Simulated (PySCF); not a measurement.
Gas-phase reaction: Ga(CH₃)₂Cl + H + CCl ⇌ GaHCl₂ + 3 CH₂

Method: PySCF energies plus ideal-gas RRHO corrections (1 bar). † marks an energy on the PBE0/def2-TZVP geometry and frequencies; other levels use their own. MP2 and CCSD(T) freeze the core. Open shells (unrestricted): H (multiplicity 2), CCl (multiplicity 2), CH₂ (multiplicity 3); the rest are closed-shell singlets. Spin-orbit splitting is ignored; it lowers the true energy and changes the entropy of CCl. Ga: all electrons, no relativistic terms. Ga(CH₃)₂Cl, GaHCl₂: computed as isolated molecules; such fragments, hydroxides, amides, oligomers or adducts are transient or little studied in the gas. MP2 isn't extrapolated to the basis-set limit. CCSD(T) isn't extrapolated to the basis-set limit.

PBE0/def2-TZVP gives ΔH°(298 K) = 424 kJ.

Problem. What do CCSD(T)/def2-SVP†, MP2/def2-SVP†, HF/def2-TZVP† give?

Solution. CCSD(T)/def2-SVP†: 379 kJ; MP2/def2-SVP†: 385 kJ; HF/def2-TZVP†: 122 kJ. For scale, ΔH°(298 K) is 424 kJ at this level, 452 kJ at ωB97M-V/def2-TZVP†, and runs from 122 to 576 kJ over the 18 levels computed († marks an energy on the PBE0/def2-TZVP geometry).
